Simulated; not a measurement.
We look at the energy change on adding S to slab B from S2 (gas). Reaction: cell B + 1/2 S2 (gas) → cell A. Negative: the products are lower in energy.

Cell A: a stack of composition Zn17S18 on the in-plane vectors of ZnS (zinc blende, F-43m) (111), but not a cut of that crystal, 35 atoms, hexagonal cell of 7.70 Å (51.3 Å²), symmetry Cm within 0.02 Å, 12.6 Å thick under 16 Å of vacuum, so it may be strained; planes from bottom to top: Zn | S4 | Zn4 | S4 | Zn4 | S4 | Zn4 | S2 | Zn4S2 | S2, its two faces unlike (dipole correction applied); a model cell; partly filled levels (a metallic host or states in the gap) with PBE; against B it holds S more, on a cell with four atoms a plane; spin state with PBE: parallel moments, net moment 1.6 μB a cell, k-point mesh 4×4×1.
```xyz
35
Lattice="7.6984 0.0000 0.0000 3.8492 6.6670 0.0000 0.0000 0.0000 28.1911" Properties=species:S:1:pos:R:3 pbc="T T T"
S      0.0455     0.0387     8.8612
Zn     1.8113     1.0567     9.9064
S      1.9411     1.1329    12.2352
Zn     3.8971     2.2629    12.9055
S      3.9305     2.2814    15.2513
Zn     0.0371     0.0334    16.2219
S      0.0532     0.0408    18.6417
Zn     2.0629     1.2004    19.1317
S      2.0066     3.3116     8.9724
Zn     3.8822     4.6255     9.8086
S      3.8750     4.4702    12.1319
Zn     5.7866     5.5495    12.9385
S      5.7578     5.5386    15.3034
Zn     1.9405     3.3543    15.8578
S      1.8968     3.3301    18.1569
Zn     3.6023     4.3179    19.4985
S      3.8609     0.0997     8.9692
Zn     5.9348     1.0672     9.8072
S      5.7975     1.1405    12.1306
Zn     7.6889     2.2554    12.9373
S      7.6652     2.2348    15.3021
Zn     3.8645     0.0219    15.8577
S      3.8247    -0.0079    18.1569
Zn     5.5354     0.9726    19.4968
S      5.7089     3.3089     8.8706
Zn     7.6926     4.4522     9.5940
S      7.7077     4.4627    12.0101
Zn     9.6453     5.5823    12.8613
S      9.6835     5.6030    15.2075
Zn     5.8138     3.3679    16.2855
S      5.8335     3.3780    18.6950
Zn     7.8539     4.5438    19.1616
Zn     3.8274     2.2228     8.0965
S      3.5969     2.0824    20.7311
S      9.3983     5.4325    20.7465
```

Cell B: a stack of composition Zn17S17 on the in-plane vectors of ZnS (zinc blende, F-43m) (111), but not a cut of that crystal, 34 atoms, hexagonal cell of 7.70 Å (51.3 Å²), symmetry P3m1 within 0.02 Å, 12.7 Å thick under 15 Å of vacuum, so it may be strained; planes from bottom to top: Zn | S4 | Zn4 | S4 | Zn4 | S4 | Zn4 | ZnS4 | Zn3 | S, its two faces unlike (dipole correction applied); a model cell; spin state with PBE: run without spin, k-point mesh 4×4×1.
```
CELL_PARAMETERS angstrom
      7.69840     0.00000     0.00000
      3.84920     6.66701     0.00000
      0.00000     0.00000    28.19109
ATOMIC_POSITIONS crystal
  S  0.00000 0.00000 0.31398
  Zn 0.15434 0.15434 0.34926
  S  0.16601 0.16601 0.43176
  Zn 0.33333 0.33333 0.45669
  S  0.33333 0.33333 0.53978
  Zn 0.00000 0.00000 0.58222
  S  0.00000 0.00000 0.67148
  Zn 0.18694 0.18694 0.68877
  S  0.01152 0.49424 0.31779
  Zn 0.15434 0.69131 0.34926
  S  0.16601 0.66798 0.43176
  Zn 0.33157 0.83422 0.45926
  S  0.32466 0.83767 0.54314
  Zn 0.00036 0.49982 0.56639
  S  0.99908 0.50046 0.64919
  Zn 0.18694 0.62613 0.68877
  S  0.49424 0.01152 0.31779
  Zn 0.69131 0.15434 0.34926
  S  0.66798 0.16601 0.43176
  Zn 0.83422 0.33157 0.45926
  S  0.83767 0.32466 0.54314
  Zn 0.49982 0.00036 0.56639
  S  0.50046 0.99908 0.64919
  Zn 0.62613 0.18694 0.68877
  S  0.49424 0.49424 0.31779
  Zn 0.66667 0.66667 0.34233
  S  0.66667 0.66667 0.42816
  Zn 0.83422 0.83422 0.45926
  S  0.83767 0.83767 0.54314
  Zn 0.49982 0.49982 0.56639
  S  0.50046 0.50046 0.64919
  Zn 0.66667 0.66667 0.65692
  Zn 0.33333 0.33333 0.28856
  S  0.33333 0.33333 0.73991
```

Reference: an isolated S2 molecule (triplet) in a box of 11 × 11 × 14 Å.

Plane-wave PAW calculations with the program, its default PAW set, cutoff 420 eV, 500 eV for r2SCAN. The structures are at rest with PBE, within the held lattices; other levels are single points on them. HSE06 runs on coarser k-point meshes, mended by the PBE difference between the two meshes. Neutral cells; Fermi-Dirac smearing of at most 0.05 eV in the solids, energies taken to zero width. The lattices are those relaxed with PBE or held as stated, so at other levels the solids can be strained, which adds to the spread. Larger cells are relaxed from a start prepared with the learned potential CHGNet, on a coarser mesh till forces fall under 0.03 eV/Å, which some starts already meet. A dispersion term (D3(BJ), or D4 for r2SCAN) was computed beside these levels and is taken off wherever the name lacks it. No zero-point or thermal terms. No structure search was made; lower ones may exist. No search over spin orders was made beyond those shown. No correction for cell size. The state moves with the level: A has a net moment of 2.0 μB with r2SCAN and 1.6 μB with PBE. The state moves with the level: A is free of partly filled levels with HSE06 but metallic or partly filled with PBE; A has a net moment of 2.0 μB with HSE06 and 1.6 μB with PBE. Cell B has symmetry P3m1 within 0.02 Å and got no random move, so less symmetric positions, which may lie lower, weren't tried.

### Question
What value does r2SCAN give?

### Answer
1.19 eV, for cell B + 1/2 S2 (gas) → cell A.

### Question
How does the value move with the functional?

### Answer
| Method | value (eV) | less r2SCAN |
|---|---|---|
| PBE | 1.18 | -0.01 |
| HSE06 | 1.56 | 0.37 |

The levels shown span 0.38 eV, from PBE (1.18) to HSE06 (1.56).
